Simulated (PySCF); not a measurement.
CH₃BrCl₂Si. Atoms are numbered in the order given.

```xyz
8

C     -0.7929    -2.1227     0.0000
Si    -0.4854    -0.2917     0.0000
Cl    -1.3271     0.5780    -1.6701
Cl    -1.3271     0.5780     1.6701
Br     1.6926     0.1327     0.0000
H     -0.3457    -2.5798    -0.8960
H     -0.3457    -2.5798     0.8960
H     -1.8764    -2.3194     0.0000
```

Geometry: TPSSh-D3(BJ)/def2-SVP.

Method: PySCF with PBE/def2-TZVP.

Isolated molecule, no solvent.

Problem. Estimate the frontier levels, gap, dipole moment and polarisability. (Estimate from the structure and the level; the computed values follow.)

Solution. 
- highest occupied level: -7.41 eV
- lowest empty level: -1.36 eV
- orbital gap: 6.05 eV
- dipole moment: 1.92 D
- quadrupole, principal values (traceless, Buckingham form, about the centre of nuclear charge): -2.49, -2.20, 4.68 D·Å
- mean static polarisability: 80.7 bohr³ (11.96 Å³)
- polarisability, principal values: 75.0, 79.6, 87.5 bohr³
